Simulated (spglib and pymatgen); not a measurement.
Space group P4/mmm (No. 123); a = 2.8567 Å, b = 2.8567 Å, c = 3.8804 Å, α = 90.00°, β = 90.00°, γ = 90.00°

```
atom  site  symmetry       x       y       z
----  ----  --------  ------  ------  ------
Nb      1a     4/mmm  0.0000  0.0000  0.0000
Rh      1d     4/mmm  0.5000  0.5000  0.5000
```

Q: Which lines does a powder of this crystal give with Cu Kα radiation (λ = 1.54184 Å)?

A: Simulated powder pattern, Cu Kα, λ = 1.54184 Å (kinematic, ideal powder, no thermal factors, no anomalous dispersion; the 30 strongest lines at most, above 1 %, up to 2θ = 90°):

```
2θ (°)  d (Å)  I/Imax (%)    hkl
------  -----  ----------  -----
39.16   2.301         100  (101)
44.87   2.020          34  (110)
46.82   1.940          15  (002)
65.33   1.428          10  (200)
66.86   1.399          20  (112)
78.88   1.213          24  (211)
81.73   1.178          11  (103)
84.17   1.150          10  (202)
```

The structure is the DFT-relaxed one (GGA, GGA+U or r2SCAN) of Materials Project entry mp-1963. (spglib and pymatgen; tolerance 0.01 Å.)
